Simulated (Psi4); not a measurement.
C$_{4}$H$_{10}$Se, charge -1, doublet, at the geometry of the source list (a state made from the parent by changing its charge; the spin is typed, not shown lowest) (a gas-phase anion, which may not be bound at this level); B3LYP/STO-3G in Psi4.

Here is a job for Psi4.
```
memory 2 GB

molecule mol {
-1 2
C     2.668700   -0.139400    0.082600
C     1.207900    0.081300   -0.255700
Se    0.037500   -0.971000    0.946000
C    -1.595600    0.126000    0.771000
C    -2.319600   -0.071700   -0.543900
H     2.860200    0.119100    1.123000
H     2.945800   -1.182500   -0.069500
H     3.298900    0.484600   -0.553200
H     0.925900    1.128100   -0.117000
H     0.992500   -0.217700   -1.284200
H    -1.280900    1.162200    0.904800
H    -2.223700   -0.164800    1.615500
H    -2.649900   -1.102400   -0.648600
H    -1.674100    0.171500   -1.385300
H    -3.193600    0.576600   -0.585400
}

set {
  basis sto-3g
  reference uks
  scf_type pk
  puream true
  d_convergence 1e-8
  dft_radial_points 99
  dft_spherical_points 590
}

energy('b3lyp')
print_variables()
```

Q: What does Psi4 print? Leave out banner, timings and long lists.

A: 
```
   => Loading Basis Set <=

    Name: STO-3G
    Role: ORBITAL
    Keyword: BASIS

         ---------------------------------------------------------
                                   SCF
               by Justin Turney, Rob Parrish, Andy Simmonett
                          and Daniel G. A. Smith
                              UKS Reference
         ---------------------------------------------------------

  ==> Geometry <==

    Molecular point group: c1
    Full point group: C1

    Geometry (in Angstrom), charge = -1, multiplicity = 2:

       Center              X                  Y                   Z               Mass
    ------------   -----------------  -----------------  -----------------  -----------------
         C            2.650331346347     0.416144347296    -0.462647506234    12.000000000000
         C            1.189531346347     0.636844347296    -0.800947506234    12.000000000000
         SE           0.019131346347    -0.415455652704     0.400752493766    79.916521800000
         C           -1.613968653653     0.681544347296     0.225752493766    12.000000000000
         C           -2.337968653653     0.483844347296    -1.089147506234    12.000000000000
         H            2.841831346347     0.674644347296     0.577752493766     1.007825032230
         H            2.927431346347    -0.626955652704    -0.614747506234     1.007825032230
         H            3.280531346347     1.040144347296    -1.098447506234     1.007825032230
         H            0.907531346347     1.683644347296    -0.662247506234     1.007825032230
         H            0.974131346347     0.337844347296    -1.829447506234     1.007825032230
         H           -1.299268653653     1.717744347296     0.359552493766     1.007825032230
         H           -2.242068653653     0.390744347296     1.070252493766     1.007825032230
         H           -2.668268653653    -0.546855652704    -1.193847506234     1.007825032230
         H           -1.692468653653     0.727044347296    -1.930547506234     1.007825032230
         H           -3.211968653653     1.132144347296    -1.130647506234     1.007825032230

  Running in c1 symmetry.

  Rotational constants: A =      0.18619  B =      0.06235  C =      0.05106 [cm^-1]
  Rotational constants: A =   5581.84361  B =   1869.26327  C =   1530.60345 [MHz]
  Nuclear repulsion =  356.455322819349703

  Charge       = -1
  Multiplicity = 2
  Electrons    = 69
  Nalpha       = 35
  Nbeta        = 34

  ==> Algorithm <==

[...]
      Ntotal   =   68.9999998337 ; deviation = -1.663e-07

   @Spin Contamination Metric:   3.244059834E-03
   @S^2 Expected:                7.500000000E-01
   @S^2 Observed:                7.532440598E-01
   @S   Expected:                5.000000000E-01
   @S   Observed:                5.000000000E-01

    Orbital Energies [Eh]
    ---------------------

    Alpha Occupied:

[...]
    Alpha Virtual:

[...]
      48A      0.753866

    Beta Occupied:

[...]
      34A      0.183161

    Beta Virtual:

[...]
    Final Occupation by Irrep:
              A
    DOCC [    34 ]
    SOCC [     1 ]
    NA   [    35 ]
    NB   [    34 ]

  @UKS Final Energy: -2531.15524843085723

   => Energetics <=

    Nuclear Repulsion Energy =            356.4553228193497034
    One-Electron Energy =               -4264.9394836053133986
    Two-Electron Energy =                1468.9270962241732832
    DFT Exchange-Correlation Energy =     -91.5981838690674550
    Empirical Dispersion Energy =           0.0000000000000000
    VV10 Nonlocal Energy =                  0.0000000000000000
    Total Energy =                      -2531.1552484308572275

  UHF NO Occupations:
  HONO-2 :   33  A 1.9999286
  HONO-1 :   34  A 1.9986194
  HONO-0 :   35  A 1.0000000
  LUNO+0 :   36  A 0.0013806
  LUNO+1 :   37  A 0.0000714
  LUNO+2 :   38  A 0.0000435
  LUNO+3 :   39  A 0.0000358

Computation Completed

Properties will be evaluated at   0.000000,   0.000000,   0.000000 [a0]

Properties computed using the SCF density matrix

 Multipole Moments:

 ------------------------------------------------------------------------------------
     Multipole            Electronic (a.u.)      Nuclear  (a.u.)        Total (a.u.)
 ------------------------------------------------------------------------------------

 L = 1.  Multiply by 2.5417464519 to convert [e a0] to [Debye]
 Dipole X            :          0.4841603           -0.3865783            0.0975819
 Dipole Y            :        -10.6157030           10.7996253            0.1839224
 Dipole Z            :         10.3480527          -10.5611699           -0.2131171
 Magnitude           :                                                    0.2979406

 ------------------------------------------------------------------------------------

  Variable Map:
  ----------------------------------------------------------------------------
[...]
  Array Variable Map:
  ----------------------------------------------------------------------------
[...]
[...]
```
